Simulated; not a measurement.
# GePt: one structure

```yaml
crystal:
  lattice:
    - [0.00000, 2.58137, 2.58137]
    - [2.58137, 0.00000, 2.58137]
    - [2.58137, 2.58137, 0.00000]
  atoms:
    - { symbol: Ge, position: [0.00000, 0.00000, 0.00000] }
    - { symbol: Pt, position: [0.50000, 0.50000, 0.50000] }
```

Task: Write the same structure as an XYZ file.

Result: 
```xyz
2
Lattice="0.0000 2.5814 2.5814 2.5814 0.0000 2.5814 2.5814 2.5814 0.0000" Properties=species:S:1:pos:R:3 pbc="T T T"
Ge     0.0000     0.0000     0.0000
Pt     2.5814     2.5814     2.5814
```

Cell and atoms are relaxed ones (r2SCAN, not spin-polarised, no dispersion term). This is a model phase: the elements were set into a structure type, and it need not exist. Analysis: spglib and pymatgen, 0.01 Å.
